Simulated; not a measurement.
System: tetrabromogermane, GeBr$_{4}$ (charge 0, singlet). 
Geometry from a B3LYP-D3(BJ)/def2-TZVP optimisation:
SMILES: [Br][Ge]([Br])([Br])[Br]
```xyz
5

Br     1.9849    -0.8337     0.8123
Ge     0.0000     0.0000     0.0000
Br    -1.0976    -1.6439    -1.1781
Br    -1.3160     0.6943     1.7553
Br     0.4286     1.7834    -1.3896
```

Basis-set convergence of Hartree-Fock and CCSD(T) correlation energies (hartree) with the program. Correlated levels leave the core frozen unless marked. No spin-orbit coupling. Frozen are the shells of the preceding noble gas and the d and f shells that filled before the atom's block. Non-relativistic.

| basis | functions | E(HF) | E(corr, CCSD(T)) |
|---|---|---|---|
| aug-cc-pVDZ | 180 | -12365.07078 | -0.63461 |
| aug-cc-pVTZ | 295 | ___ | ___ |

Question: Some entries are withheld; supply them.

Answer: 
- aug-cc-pVTZ, E(HF): -12365.44706
- aug-cc-pVTZ, E(corr, CCSD(T)): -0.84793
